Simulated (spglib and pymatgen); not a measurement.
# PrInRh in P-62m

```cif
data_In3Pr3Rh3
_chemical_formula_sum 'Pr3 In3 Rh3'
_space_group_name_H-M_alt 'P-62m'
_space_group_IT_number 189
_space_group_name_Hall 'P -6 -2'
_cell_length_a 7.61302
_cell_length_b 7.61302
_cell_length_c 4.08048
_cell_angle_alpha 90.000
_cell_angle_beta 90.000
_cell_angle_gamma 120.000
loop_
_atom_site_label
_atom_site_type_symbol
_atom_site_symmetry_multiplicity
_atom_site_Wyckoff_symbol
_atom_site_fract_x
_atom_site_fract_y
_atom_site_fract_z
_atom_site_occupancy
Pr1 Pr 3 g 0.41103 0.41103 0.50000 1
In1 In 3 f 0.00000 0.24856 0.00000 1
Rh1 Rh 2 c 0.33333 0.66667 0.00000 1
Rh2 Rh 1 b 0.00000 0.00000 0.50000 1
```

Q: Decompose the zone-centre vibrations into irreducible representations and say which are IR or Raman active.

A: Point group -6m2, 9 atoms in the primitive cell, 27 modes. Γ = 2A1' + 2A2' + 7E' + A1'' + 4A2'' + 2E''. Acoustic: E' + A2''. IR active: 6E' + 3A2''. Raman active: 2A1' + 6E' + 2E''. Silent: 2A2' + A1''. (Labels as in phonopy's character tables, standard setting.)

Structure: Materials Project mp-20037, relaxed with DFT. (spglib and pymatgen; tolerance 0.01 Å.)
